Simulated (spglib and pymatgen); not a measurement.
Film: FeI2, P-3m1 (No. 164), a = b = 4.0376 Å, c = 7.0406 Å, α = β = 90.00°, γ = 120.00°.

Substrate: InP, F-43m (No. 216), a = b = c = 5.9039 Å, α = β = γ = 90.00°; face (001).

### Question
How well do low-index faces of FeI2 match InP (001)? Give a small common cell within about 3 % in length and 1 % in angle.

### Answer
Several could match; the one computed here: lattice matching after Zur and McGill, cells up to 250 Å², about 3 % in length and 1 % in angle, strain as put on the film; geometry alone, chemistry at the interface ignored.

```csv
film face,film meshes,substrate meshes,area (Å²),side 1 (Å),side 2 (Å),angle (°),strain 1 (%),strain 2 (%)
(001),15,12,209.1,11.81,18.67,71.6,-2.5,+0.9
(100),6,10,174.3,8.35,21.29,78.7,+2.9,-0.4
(110),none,–,–,–,–,–,–,–
(012),none,–,–,–,–,–,–,–
```

InP: Structure: Materials Project mp-20351, relaxed with DFT.

The structure is the DFT-relaxed one (GGA, GGA+U or r2SCAN) of Materials Project entry mp-571122. By spglib and pymatgen, symprec 0.01 Å.
